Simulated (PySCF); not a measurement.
Gas-phase reaction: GeF4 + O ⇌ GeO + 4 F

Method: PySCF energies plus ideal-gas RRHO corrections (1 bar). † marks an energy on the PBE0/def2-TZVP geometry and frequencies; other levels use their own. MP2 and CCSD(T) freeze the core. 6-31G* has spherical d functions here. Open shells (unrestricted): O (multiplicity 3), F (multiplicity 2); the rest are closed-shell singlets. Spin-orbit splitting is ignored; it lowers the true energy and changes the entropy of O, F. B3LYP is the form with VWN-RPA correlation. Ge: all electrons, no relativistic terms. MP2 isn't extrapolated to the basis-set limit. CCSD(T) isn't extrapolated to the basis-set limit. Warning, large T1 diagnostic: GeO (CCSD(T)/def2-TZVPP†).

| level | ΔH°(298 K), kJ |
|---|---|
| B3LYP/6-31G* | [?] |
| B3LYP/def2-TZVP† | 1193 |
| BLYP/def2-TZVP† | [?] |
| CCSD(T)/def2-TZVPP† | [?] |
| HF/def2-TZVP† | 1004 |
| MP2/def2-SVP† | [?] |
| PBE/def2-SVP | 1253 |
| ωB97X-V/def2-TZVP† | 1254 |

Q: Fill in the missing entries.

A: 
- B3LYP/6-31G*, ΔH°(298 K), kJ: 1198
- BLYP/def2-TZVP†, ΔH°(298 K), kJ: 1182
- CCSD(T)/def2-TZVPP†, ΔH°(298 K), kJ: 1231
- MP2/def2-SVP†, ΔH°(298 K), kJ: 1233
